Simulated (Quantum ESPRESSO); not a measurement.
# TiC1-x: cell size against composition

How does the size of the cell follow the composition?

Calculated with Quantum ESPRESSO 7.5, PBEsol, GBRV 1.5 ultrasoft potentials, cutoff 680 eV, Fermi–Dirac smearing 0.05 eV, k-mesh 7×7×7, no spin polarisation, no spin-orbit coupling.

Each composition is one ordered cell of the rock salt structure with 8 sites to fill (x is the share of empty C sites), chosen so that its near-neighbour pairs are as close to random as the cell allows, with cell and atoms relaxed. The cell at x = 0.125: a = 6.0650 Å, b = 6.0650 Å, c = 6.0650 Å, α = 60.00°, β = 60.00°, γ = 60.00°.

```csv
atom,x,y,z
Ti,0.0000,0.0000,0.0000
Ti,0.9940,0.9940,0.5060
Ti,0.9940,0.5060,0.9940
Ti,0.9940,0.5060,0.5060
Ti,0.5060,0.9940,0.9940
Ti,0.5060,0.9940,0.5060
Ti,0.5060,0.5060,0.9940
Ti,0.5000,0.5000,0.5000
C,0.2500,0.2500,0.7500
C,0.2500,0.7500,0.2500
C,0.2500,0.7500,0.7500
C,0.7500,0.2500,0.2500
C,0.7500,0.2500,0.7500
C,0.7500,0.7500,0.2500
C,0.7500,0.7500,0.7500
```

| x | formula | space group | volume for each site (Å³) |
| --- | --- | --- | --- |
| 0 | TiC | Fm-3m | 9.893 |
| 0.125 | Ti8C7 | Fm-3m | 9.860 |
| 0.25 | Ti4C3 | Cmmm | 9.837 |
| 0.5 | Ti2C | Imma | 9.625 |

**Question.** Fit the trend and give the value at x = 0.375, a row left out above.

Least squares with y = y0 + y1 x + y2 x² gives y0 = 9.8877, y1 = 0.0310 and y2 = −1.1055. At x = 0.375 this is 9.744 Å³. The run itself gives 9.809 Å³, so the estimate misses by 0.065 Å³, more than the largest misfit of the fitted rows (0.014 Å³). The parabola is an interpolation over the tabulated range alone.

One small ordered cell stands for each composition, so a random alloy may differ.

Measured cost of this study's runs, whether or not they are used above (Quantum ESPRESSO's pw.x, cell relaxation, PBEsol, k-mesh 7×7×7, cutoff 680.3 eV), on shared hosts:

| formula | atoms | hardware | wall time |
| --- | --- | --- | --- |
| TiC | 16 | 8 MPI ranks of Arm Neoverse V2 | 5.3 min |
| Ti8C7 | 15 | 4 MPI ranks of Arm Neoverse V1 | 11 min |
| Ti4C3 | 14 | 8 MPI ranks of Arm Neoverse V1 | 23 min |
| Ti8C5 | 13 | 8 MPI ranks of Arm Neoverse N1 | 31 min |
| Ti2C | 12 | 8 MPI ranks of Arm Neoverse V1 | 34 min |

[Logs are printed without paths, hosts, clocks, repeated set-up lines and the standing remarks that a program may print on its own settings, such as how far it seeks lower states.]
